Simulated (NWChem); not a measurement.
```
                 SMILES   formula  geometry optimised at
-  --------------------  --------  ---------------------
A             [Te](F)CC   C2H5FTe          PBE0/def2-SVP
B           CO[SiH](N)O  CH7NO2Si          PBE0/def2-SVP
C          [F][GaH][Br]    GaHBrF          PBE0/def2-SVP
D  [CH3][SnH]([Cl])[Cl]  CH4Cl2Sn          PBE0/def2-SVP
```

Problem. Rank by dipole moment, lowest first, as NWChem gives it at PBE/def2-SVP; def2 core potentials past Kr. Flexible species stand in one conformer each, which need not be the lowest.

Solution. B (0.83 D), C (1.75 D), A (2.51 D), D (3.31 D)
